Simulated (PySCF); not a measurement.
C₂H₃BO₃, SMILES O=C1COB1O.

Coordinates come from a PBE0-D3(BJ)/def2-SVP optimisation. The structure was generated by enumeration, and PubChem lists no compound with its InChIKey, so it may never have been made. The values are those of a single conformer.

Two levels are set side by side: TDDFT-PBE/def2-SVPD (PySCF) and TDDFT-PBE0/def2-SVPD (PySCF). Vertical, same geometry. The lowest singlet is HOMO→LUMO 100 % with PBE and HOMO→LUMO 99 % with the other functional; states are paired by order. Differences are taken from unrounded values.

| quantity | TDDFT-PBE0 |
|---|---|
| lowest singlet excitation (eV) | 3.14 |
| lowest triplet excitation (TDA) (eV) | 2.42 |

**Question.** What does TDDFT-PBE give, and how far is it from TDDFT-PBE0? (An estimate is asked for; the answer gives what the named calculation found.)

**Answer.** 
| quantity | TDDFT-PBE | TDDFT-PBE minus TDDFT-PBE0 |
|---|---|---|
| lowest singlet excitation (eV) | 2.95 | -0.19 |
| lowest triplet excitation (TDA) (eV) | 2.27 | -0.15 |

A lower first singlet is the usual sign of a functional without exact exchange. Differences between two approximate levels are no errors against the true value.

Rough cost on one machine, each run with all the roots and properties that it gave: TDDFT-PBE0 against TDDFT-PBE about 4 times.
